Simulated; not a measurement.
Planning a run of the program on BaTiO3 (Barioperovskite). The input:

```yaml
crystal:
  lattice:
    - [3.9855, 0.0, 0.0]
    - [0.0, 2.8369, 2.84515]
    - [0.0, -2.8369, 2.84515]
  atoms:
    - { symbol: Ba, position: [0.0, 0.0, 0.0] }
    - { symbol: Ti, position: [0.5, 0.5124, 0.5124] }
    - { symbol: O, position: [0.0, 0.4874, 0.4874] }
    - { symbol: O, position: [0.5, 0.50524, 0.99184] }
    - { symbol: O, position: [0.5, 0.99184, 0.50524] }
kpoints:
  mp_grid: { grid: [8, 8, 8] }
hamiltonian:
  xc: lda
scf:
  occupations: { method: fixed }
gw:
  n_empty_bands: 44
  ecut_chi: 110
  qp_bands: [v1, c1]
  qp_kpoints: []
  bse:
    transition_bands: [v3, c3]
    qp_source: scissors
    spin: singlet
    broadening: 0.05
    e_max: 6
    de: 0.05
    n_excitons: 8
    scissors: 1.666
```

```sh
dft run input.yaml --threads 3 --pin off --max-ram 92160MiB --backend cuda --events-out ev --progress --plain --runs-dir out --devices 1 --max-vram 13GiB
```

Q: Estimate wall time and host memory on 1 × NVIDIA H100 80GB HBM3 (shared by 6 runs) with 3 threads of AMD EPYC 7R13 (Zen 3), shared host.

It took 2 min; on shared hardware allow 59 s to 3.9 min. Peak host memory was 1.9 GiB. The sizes that set the cost: 1249 plane waves a state, 105 irreducible k points, 64 bands summed, 171 plane waves in the screening, 4608 rows in the electron-hole matrix and 8 SCF cycles.

The kernel grows as the square of the matrix size, and full diagonalisation as its cube.

[Paths, hosts, dates, memory and timing lines, banners, echoed tables and standing remarks are left out of the program output.]

[Logs are printed without paths, hosts, clocks, repeated set-up lines and the standing remarks that a program may print on its own settings, such as how far it seeks lower states.]

[Runs of the session that timed out or met a known fault of the program may be left out.]

[Cells called generated may have been cut or substituted from an entry of the Crystallography Open Database or the Materials Project.]

[Hosts, paths, dates, database ids (printed as entryN), source tags and the programs' standing remarks are cut or masked in the printed files.]
